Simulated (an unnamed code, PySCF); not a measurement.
Gas-phase reaction (SMILES): C[O][Ga]([O]C)[O]C + [H][H] (H2) → C[O][GaH][O]C + CO (CH4O); hydrogen cleaves one Ga-O bond, a model of a ligand-exchange step.

Geometries: B3LYP-D3(BJ)/def2-TZVP minima from the unnamed code, one conformer each, not searched for the lowest. Correlated levels leave the core frozen unless marked. No spin-orbit coupling. The frozen core is the preceding noble-gas configuration, with the filled d and f shells of earlier blocks. Non-relativistic. CBS(X,Y): correlation extrapolated as X^-3; Hartree-Fock from the larger set. Thermal terms are rigid-rotor harmonic-oscillator values from B3LYP-D3(BJ) frequencies (unnamed code or PySCF) at 298.15 K and 1 atm. 1 Eh = 627.5095 kcal/mol.

```
species             E, CCSD(T)/CBS(cc-pVTZ,cc-pVQZ) (unnamed code) (Eh)  E, B3LYP-D3(BJ)/def2-TZVPD (unnamed code + dftd3) (Eh)  H - E (Eh)
------------------  ---------------------------------------------  ------------------------------------------------  ----------
C[O][Ga]([O]C)[O]C                                    -2268.48747                                       -2270.52472     0.13713
[H][H] (H2)                                              -1.17450                                          -1.17983     0.01336
C[O][GaH][O]C                                         -2154.04116                                       -2155.91784     0.09909
CO (CH4O)                                              -115.60979                                        -115.78119     0.05533
```

**Question.** Work out ΔE and ΔH at 298.15 K at the first level, then ΔH at the second.

**Answer.** 
1. ΔE = [(-2154.04116) + (-115.60979)] - [(-2268.48747) + (-1.17450)] = 0.01102 Eh = 6.9 kcal/mol at CCSD(T)/CBS(cc-pVTZ,cc-pVQZ).
2. The terms H - E add up to 0.00393 Eh, so ΔH = (0.01102 + (0.00393))×627.5095 = 9.4 kcal/mol.
3. At B3LYP-D3(BJ)/def2-TZVPD the same steps give ΔE = 3.5 and ΔH = 5.9 kcal/mol, a shift of -3.5 from the first level.
4. These values are not checked against measurement here, since the tables used lack a sound gas-phase enthalpy of formation for at least one species.
